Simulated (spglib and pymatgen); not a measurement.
The cell below is in an arbitrary setting: basis, origin, orientation and order of atoms are not standard.

```cif
data_Al4Zr8
_chemical_formula_sum 'Al4 Zr8'
_space_group_name_H-M_alt 'P 1'
_space_group_IT_number 1
_cell_length_a 7.69674
_cell_length_b 7.69675
_cell_length_c 4.89978
_cell_angle_alpha 71.440
_cell_angle_beta 71.440
_cell_angle_gamma 66.915
loop_
_space_group_symop_operation_xyz
  'x, y, z'
loop_
_atom_site_label
_atom_site_type_symbol
_atom_site_fract_x
_atom_site_fract_y
_atom_site_fract_z
_atom_site_occupancy
Al1 Al 0.28729 0.63876 0.41758 1
Al2 Al 0.37062 0.05542 0.66758 1
Al3 Al 0.78729 0.13876 0.91758 1
Al4 Al 0.87062 0.55542 0.16758 1
Zr1 Zr 0.62062 0.30542 0.41758 1
Zr2 Zr 0.57896 0.59709 0.79258 1
Zr3 Zr 0.32896 0.34709 0.04258 1
Zr4 Zr 0.07896 0.09709 0.29258 1
Zr5 Zr 0.12062 0.80542 0.91758 1
Zr6 Zr 0.03729 0.38876 0.66758 1
Zr7 Zr 0.53729 0.88876 0.16758 1
Zr8 Zr 0.82896 0.84709 0.54258 1
```

Problem. What is the symmetry of this crystal? Give space group, standard cell and sites.

Solution. Hexagonal, point group 6/mmm, Pearson symbol hP6; the primitive cell holds 6 atoms. Sites, in one of the equivalent choices of origin:

Space group P6₃/mmc (No. 194); a = b = 4.900 Å, c = 5.936 Å, α = β = 90.00°, γ = 120.00°

| atom | site | symmetry | x | y | z |
|---|---|---|---|---|---|
| Zr | 2a | -3m. | 0.0000 | 0.0000 | 0.0000 |
| Zr | 2d | -6m2 | 0.6667 | 0.3333 | 0.2500 |
| Al | 2c | -6m2 | 0.3333 | 0.6667 | 0.2500 |

The structure is the DFT-relaxed one (GGA, GGA+U or r2SCAN) of Materials Project entry mp-2557. Worked out with spglib and pymatgen to 0.01 Å.
